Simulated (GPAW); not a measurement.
# Magnetic state of 1 ML Co on Ru(0001), fcc site, 3 substrate layers from several starts

Wanted: the moments of 1 ML Co on Ru(0001), fcc site, 3 substrate layers and the energy of each order that was tried.

Calculated with GPAW 26.7.0; PBE; plane waves with GPAW's PAW setups, scalar-relativistic.

### Step 1. Set-up

The cell holds 4 atoms: 3 Ru and 1 Co. Cell: a = 2.706 Å, b = 2.706 Å, c = 20.364 Å, α = 90.0°, β = 90.0°, γ = 120.0°. pseudomorphic film on the substrate's lattice, hard-sphere layer spacings, unrelaxed, 14 A of vacuum. Vacuum lies along c.

### Step 2. Run 1 (ferro +)

Parallel moments need no larger cell; this start tests for a ferromagnetic state only.

order1.py

```python
import json
import numpy as np
from ase import Atoms
from ase.parallel import paropen, parprint
from gpaw import GPAW

atoms = Atoms(['Ru', 'Ru', 'Ru', 'Co'],
    cell=[[2.7058, 0.0, 0.0],
         [-1.3529, 2.343292, 0.0],
         [0.0, 0.0, 20.363879]],
    scaled_positions=[[0.0, 0.0, 0.343746],
         [0.666667, 0.333333, 0.448881],
         [0.0, 0.0, 0.554015],
         [0.333333, 0.666667, 0.656254]],
    pbc=True,
    magmoms=[0.0, 0.0, 0.0, 2.0])
atoms.calc = GPAW(mode={'name': 'pw', 'ecut': 500},
    xc='PBE',
    kpts={'size': (14, 14, 1), 'gamma': True},
    occupations={'name': 'fermi-dirac', 'width': 0.05},
    convergence={'density': 1e-05, 'energy': 1e-05},
    maxiter=250,
    symmetry={'tolerance': 1e-4},
    txt='order1.txt')
e = atoms.get_potential_energy(force_consistent=True)
res = {'free_energy': e, 'energy_sigma0': atoms.get_potential_energy(), 'fermi_energy': atoms.calc.get_fermi_level()}
res['moments'] = atoms.get_magnetic_moments().tolist()
res['total'] = atoms.get_magnetic_moment()
parprint('site moments (muB):', np.round(res['moments'], 3))
parprint(f"total moment: {res['total']:.3f} muB")
parprint(f'free energy: {e:.6f} eV')
atoms.calc.write('order1.gpw')
with paropen('results.json', 'w') as f:
    json.dump(res, f)
```

Started as:

```console
> OMP_NUM_THREADS=1 mpirun -n 4 gpaw python order1.py > order1.log
```

Numbers of over 12 decimals in the logs are rounded to 6 here.

Output:

```text
site moments (muB): [ 0.01  -0.138  0.186  1.811]
total moment: 1.817 muB
free energy: -34.283844 eV

--- order1.txt ---
Input parameters:
  mode=PW(ecut=500),
  convergence={'density': 1e-05, 'energy': 1e-05},
  kpts=MonkhorstPack(size=(14, 14, 1), gamma=True),
  maxiter=250,
  occupations=Occupations(name='fermi-dirac', width=0.05),
  symmetry=Symmetry(tolerance=0.0001),
  xc=XC(name='PBE')

Diagonalizing LCAO Hamiltonian
Converting LCAO to pw mode

        Co

       Ru

           Ru

       Ru

Atoms  # Å, Bohr magnetons
|   | symbol |         x |        y |         z |    initial magnetic moments |
|---|--------|-----------|----------|-----------|-----------------------------|
| 0 |     Ru |  0.000000 | 0.000000 |  7.000002 | ( 0.0000,  0.0000,  0.0000) |
| 1 |     Ru |  1.352901 | 0.781097 |  9.140958 | ( 0.0000,  0.0000,  0.0000) |
| 2 |     Ru |  0.000000 | 0.000000 | 11.281894 | ( 0.0000,  0.0000,  0.0000) |
| 3 |     Co | -0.000001 | 1.562195 | 13.363877 | ( 0.0000,  0.0000,  2.0000) |

Unit cell  # Å
| periodic |         x |        y |         z |   lengths |     angles |
|----------|-----------|----------|-----------|-----------|------------|
|      yes |  2.705800 | 0.000000 |  0.000000 |  2.705800 |  90.000000 |
|      yes | -1.352900 | 2.343292 |  0.000000 |  2.705800 |  90.000000 |
|      yes |  0.000000 | 0.000000 | 20.363879 | 20.363879 | 119.999995 |

Number of symmetries: 6

BZ-sampling:
  Number of BZ points: 196
  Number of IBZ points: 24

  Monkhorst-Pack size: [14, 14, 1]
  Monkhorst-Pack shift: [0.035714, 0.035714, 0.0]

K-points  # in reciprocal-cell coordinates
|     |                                coordinates |     weight |
|-----|--------------------------------------------|------------|
|   0 | (  0.00000000,   0.00000000,   0.00000000) | 0.00510204 |
|   1 | (  0.07142857,   0.00000000,   0.00000000) | 0.03061224 |
|   2 | (  0.14285714,  -0.07142857,   0.00000000) | 0.03061224 |
|   3 | (  0.14285714,   0.00000000,   0.00000000) | 0.03061224 |
|   4 | (  0.21428571,  -0.07142857,   0.00000000) | 0.06122449 |
|   5 | (  0.21428571,   0.00000000,   0.00000000) | 0.03061224 |
|   6 | (  0.28571429,  -0.14285714,   0.00000000) | 0.03061224 |
|   7 | (  0.28571429,  -0.07142857,   0.00000000) | 0.06122449 |
|   8 | (  0.28571429,   0.00000000,   0.00000000) | 0.03061224 |
|   9 | (  0.35714286,  -0.14285714,   0.00000000) | 0.06122449 |
| ... |                                            |            |
|  23 | (  0.50000000,   0.50000000,   0.00000000) | 0.01530612 |

Plane wave coefficients: 3323
Cutoff: 500.0 eV

Spin-components: 2 (collinear spins)
Bands:           40
Projectors:      24
Spin-degeneracy: 1
Datatype:        complex128

Parallelization:
  kpt:    4
  domain: 1
  band:   1

Density:
  Valence electrons: 57.0
  Components: 2
  Grid points: [ 14  14 108]
  Charge: 0.0  # |e|

Potential:
  Grid points: [ 14  14 108]

species:
  Ru:
    name:    Ruthenium
    Z:       44.0
    valence: 16
    core:    28
    charge:  0.0  # [|e|]
    compensation charges:
      type: gauss
      rc: 0.39  # [Å]
      lmax: 2
    cutoffs:
      filter: 2.16  # [Å]
      core: 1.30  # [Å]
    projectors
    | kind |    occ | energy [eV] | rcut [Å] |
    |------|--------|-------------|----------|
    |   4s |  2.000 |     -76.316 |    1.281 |
    |   5s |  1.000 |      -4.236 |    1.281 |
    |   4p |  6.000 |     -46.423 |    1.286 |
    |   5p |  0.000 |      -0.913 |    1.286 |
    |   4d |  7.000 |      -5.203 |    1.254 |
    |    d |        |      22.008 |    1.254 |

    Using partial waves for Ru as LCAO basis

  Co:
    name:    Cobalt
    Z:       27.0
    valence: 9
    core:    18
    charge:  0.0  # [|e|]
    compensation charges:
      type: gauss
      rc: 0.32  # [Å]
      lmax: 2
    cutoffs:
      filter: 1.87  # [Å]
      core: 2.55  # [Å]
    projectors
    | kind |    occ | energy [eV] | rcut [Å] |
    |------|--------|-------------|----------|
    |   4s |  2.000 |      -5.469 |    1.005 |
    |   4p |  0.000 |      -1.277 |    1.058 |
    |   3d |  7.000 |      -8.205 |    1.005 |
    |    s |        |      21.742 |    1.005 |
    |    p |        |      25.934 |    1.058 |
    |    d |        |      19.007 |    1.005 |

    Using partial waves for Co as LCAO basis

Reference energy: -407638.084854  # eV

eigensolver:
  PPCG
  Converge bands: occupied
  niter=2

density mixing:
  MSR1-Mixer
  Pratt-step length: 0.05
  Maximum mixing coefficient: 0.75
  Old densities: 10
  SVD Regularization: 0.005
  Good broyden scale: 1.0
  Trust region scale: 1.0
  Backstep threshold: 4.0
  History deletion threshold: 6.0
  Fourier metric: weight=20.0, sigma=0.015

occupation numbers:
  Fermi-Dirac:
    width: 0.0500  # eV

poisson solver:
  ecut: 4000.0  # eV

xc functional:
  name: PBE with 2 nearest neighbor stencil

convergence criteria:
- Maximum integral of absolute [dens]ity change: 1e-05 electrons / valence electron
- Maximum [total energy] change in last 3 cyles: 1e-05 eV / valence electron
- Maximum integral of absolute [eigenst]ate change: 4e-08 eV^2 / valence electron
maximum number of iterations: 250

SCF iterations
|iter     |      energy | eigst |  dens |  magmom |
|---------|-------------|-------|-------|---------|
|iter:   1|       0s |  -40.160699 | +0.24 |       |  +2.0029|
|iter:   2|       3s |  -62.728142 | -0.73 | -0.79 |  +1.9166|
|iter:   3|       5s |  -36.927183 | -0.99 | -0.57 |  +1.9382|
|iter:   4|       8s |  -42.490443 | -0.83 | -0.93 |  +1.5936|
|iter:   5|      10s |  -35.503890 | -1.03 | -0.74 |  +1.7642|
|iter:   6|      13s |  -36.456284 | -1.27 | -1.10 |  +1.5473|
|iter:   7|      16s |  -34.824481 | -1.68 | -0.95 |  +1.5656|
|iter:   8|      18s |  -34.289537 | -2.31 | -1.30 |  +1.5665|
|iter:   9|      21s |  -34.229620 | -2.52 | -1.55 |  +1.6012|
|iter:  10|      24s |  -34.251870 | -3.16 | -1.80 |  +1.6319|
|iter:  11|      26s |  -34.242236 | -3.52 | -1.84 |  +1.6115|
|iter:  12|      29s |  -34.251464 | -3.39 | -1.99 |  +1.6140|
|iter:  13|      31s |  -34.252019 | -3.84 | -2.09 |  +1.6322|
|iter:  14|      34s |  -34.255342 | -4.19 | -2.33 |  +1.6587|
|iter:  15|      36s |  -34.311021 | -3.54 | -2.43 |  +1.7034|
|iter:  16|      39s |  -34.264001 | -3.58 | -1.83 |  +1.7279|
|iter:  17|      42s |  -34.272287 | -3.40 | -2.36 |  +1.7623|
|iter:  18|      44s |  -34.262435 | -3.75 | -2.09 |  +1.8095|
|iter:  19|      47s |  -34.262235 | -4.62 | -2.84 |  +1.8134|
|iter:  20|      49s |  -34.262109c| -5.12 | -3.22 |  +1.8135|
|iter:  21|      52s |  -34.262188c| -5.88 | -3.59 |  +1.8169|
|iter:  22|      54s |  -34.262128c| -6.25 | -3.29 |  +1.8175|
|iter:  23|      57s |  -34.262105c| -6.56 | -3.81 |  +1.8184|
|iter:  24|      60s |  -34.262119c| -7.11 | -3.93 |  +1.8178|
|iter:  25|      62s |  -34.262115c| -7.54c| -4.29 |  +1.8175|
|iter:  26|      64s |  -34.262113c| -7.52c| -4.61 |  +1.8172|
|iter:  27|      66s |  -34.262112c| -7.68c| -4.71 |  +1.8170|
|iter:  28|      67s |  -34.262112c| -8.00c| -4.89 |  +1.8169|
|iter:  29|      68s |  -34.262113c| -8.54c| -5.33c|  +1.8167|

Converged in 29 steps
Energy contributions relative to reference atoms: (reference = -407638.084854)

Energy contributions:
  Kinetic:         -10.710092
  Coulomb:          -0.575966
  Zero:             -0.495291
  External:          0.000000
  Xc:              -22.459032
  Entropy:          -0.043462
  Spinorbit:         0.000000
  ----------------------------
  Free energy:     -34.283844
  Extrapolated:    -34.262113

dipole moment: (-8.328473, -17.015883, 0.026458)  # |e|*Ang

Total magnetic moment: (0.000000, 0.000000, 1.816726)

Local magnetic moments
|        x |        y |         z |
|----------|----------|-----------|
| 0.000000 | 0.000000 |  0.010372 |  # Ru   0
| 0.000000 | 0.000000 | -0.138460 |  # Ru   1
| 0.000000 | 0.000000 |  0.185736 |  # Ru   2
| 0.000000 | 0.000000 |  1.810587 |  # Co   3

Fermi level: 2.287
Eigenvalues  # (at kpt = [0.000, 0.000, 0.000])
| band index |      eig [eV] | occ [0-1] |      eig [eV] | occ [0-1] |
|------------|---------------|-----------|---------------|-----------|
|          0 |       -70.855 |     1.000 |       -70.948 |     1.000 |
|        ... |               |           |               |           |
|         23 |        -0.014 |     1.000 |         0.371 |     1.000 |
|         24 |         0.293 |     1.000 |         1.375 |     1.000 |
|         25 |         0.293 |     1.000 |         1.375 |     1.000 |
|         26 |         0.363 |     1.000 |         1.416 |     1.000 |
|         27 |         0.872 |     1.000 |         1.892 |     1.000 |
|         28 |         0.872 |     1.000 |         1.892 |     1.000 |
|         29 |         1.697 |     1.000 |         2.302 |     0.426 |
|         30 |         1.697 |     1.000 |         2.507 |     0.012 |
|         31 |         2.244 |     0.701 |         2.507 |     0.012 |
|         32 |         2.833 |     0.000 |         3.030 |     0.000 |
|         33 |         2.833 |     0.000 |         3.030 |     0.000 |
|         34 |         3.310 |     0.000 |         3.312 |     0.000 |
|         35 |         3.406 |     0.000 |         3.484 |     0.000 |
|         36 |         3.406 |     0.000 |         3.484 |     0.000 |
|         37 |         6.893 |     0.000 |         6.879 |     0.000 |
|        ... |               |           |               |           |
|         39 |         8.707 |     0.000 |         8.730 |     0.000 |

No gap
No difference between direct/indirect transitions
```

It took 76 s on 4 MPI ranks of Arm Neoverse V1, shared host; peak memory 0.95 GiB.

Spin moment in the augmentation sphere by atom:

| atom | spin moment in the augmentation sphere (μB) |
| --- | --- |
| Ru1 | 0.01 |
| Ru2 | -0.14 |
| Ru3 | 0.19 |
| Co4 | 1.81 |

Numbers from this step:

| Quantity | Value |
| --- | --- |
| magnetization | 1.817 μB |
| final state | ferromagnetic |

After 29 cycles the largest moment stands at 1.81 μB.

[end of part 1 of 2]

[Logs and program files are shortened in this print: banners, set-up blocks, solver, clock and traceback lines can be left out without a mark of their own.]

[Logs are printed without paths, hosts, clocks, repeated set-up lines and the standing remarks that a program may print on its own settings, such as how far it seeks lower states.]

[Hosts, paths, dates, database ids (printed as entryN), source tags and the programs' standing remarks are cut or masked in the printed files.]

[Where a cell is said to come from a database of computed structures, the database is the Materials Project.]
